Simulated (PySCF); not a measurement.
Gas-phase reaction: 5 GeH2Cl2 + 2 GeHCl = 4 GeCl3 + 3 GeH4

Computed with PySCF and rigid-rotor harmonic-oscillator thermochemistry at 1 bar. † marks an energy on the PBE0/def2-TZVP geometry and frequencies. Open shells (unrestricted): GeCl3 (multiplicity 2); the rest are closed-shell singlets. B3LYP is the form with VWN-RPA correlation. Ge: all electrons, no relativistic terms. GeHCl, GeCl3: computed as isolated molecules; such fragments, hydroxides, amides, oligomers or adducts are transient or little studied in the gas.

PBE0/def2-QZVP† gives ΔH°(298 K) = 202 kJ.

Problem. What do B3LYP/def2-TZVP†, PBE0/def2-SVP†, ωB97M-V/def2-TZVP† give?

Solution. B3LYP/def2-TZVP†: 212 kJ; PBE0/def2-SVP†: 195 kJ; ωB97M-V/def2-TZVP†: 239 kJ. For scale, ΔH°(298 K) is 202 kJ at this level, 239 kJ at ωB97M-V/def2-TZVP†, and runs from 161 to 270 kJ over the 19 levels computed.
